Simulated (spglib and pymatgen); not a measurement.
```cif
data_Eu4F20K8
_chemical_formula_sum 'K8 Eu4 F20'
_space_group_name_H-M_alt 'Pnma'
_space_group_IT_number 62
_space_group_name_Hall '-P 2ac 2n'
_cell_length_a 10.75116
_cell_length_b 7.43118
_cell_length_c 6.54169
_cell_angle_alpha 90.000
_cell_angle_beta 90.000
_cell_angle_gamma 90.000
loop_
_space_group_symop_operation_xyz
  'x, y, z'
  '-x, -y, -z'
  '-x+1/2, -y, z+1/2'
  'x+1/2, y, -z+1/2'
  'x+1/2, -y+1/2, -z+1/2'
  '-x+1/2, y+1/2, z+1/2'
  '-x, y+1/2, -z'
  'x, -y+1/2, z'
loop_
_atom_site_label
_atom_site_type_symbol
_atom_site_symmetry_multiplicity
_atom_site_Wyckoff_symbol
_atom_site_fract_x
_atom_site_fract_y
_atom_site_fract_z
_atom_site_occupancy
K1 K 8 d 0.17027 0.00388 0.53457 1
Eu1 Eu 4 c 0.00189 0.25000 0.06051 1
F1 F 4 c 0.30250 0.25000 0.33386 1
F2 F 4 c 0.17153 0.25000 0.86317 1
F3 F 4 c 0.00992 0.25000 0.40445 1
F4 F 8 d 0.08222 0.53096 0.14923 1
```

Question: Which lines does a powder of this crystal give with Mo Kα radiation (λ = 0.71073 Å)?

Answer: Simulated powder pattern, Mo Kα, λ = 0.71073 Å (kinematic, ideal powder, no thermal factors, no anomalous dispersion; the 30 strongest lines at most, above 1 %, up to 2θ = 45°):

| 2θ (°) | I/Imax (%) | hkl |
|---|---|---|
| 7.29 | 100 | (101) |
| 7.58 | 50 | (200) |
| 8.30 | 23 | (011) |
| 10.98 | 13 | (020) |
| 11.25 | 20 | (211) |
| 12.47 | 31 | (002) |
| 12.98 | 68 | (301) |
| 13.19 | 91 | (121) |
| 13.35 | 54 | (220) |
| 14.16 | 19 | (112) |
| 17.08 | 13 | (122) |
| 17.34 | 12 | (411) |
| 17.80 | 15 | (312) |
| 18.31 | 49 | (222) |
| 18.78 | 37 | (420) |
| 19.56 | 15 | (013) |
| 21.00 | 30 | (213) |
| 21.09 | 12 | (132) |
| 22.00 | 13 | (303) |
| 22.06 | 24 | (040) |
| 22.12 | 12 | (123) |
| 22.61 | 18 | (422) |
| 22.88 | 12 | (600) |
| 22.90 | 38 | (521) |
| 23.26 | 11 | (141) |
| 24.86 | 18 | (413) |
| 25.68 | 21 | (341) |
| 26.00 | 13 | (114) |
| 26.24 | 16 | (233) |
| 29.69 | 12 | (721) |

The structure is the DFT-relaxed one (GGA, GGA+U or r2SCAN) of Materials Project entry mp-1212263. By spglib and pymatgen, symprec 0.01 Å.
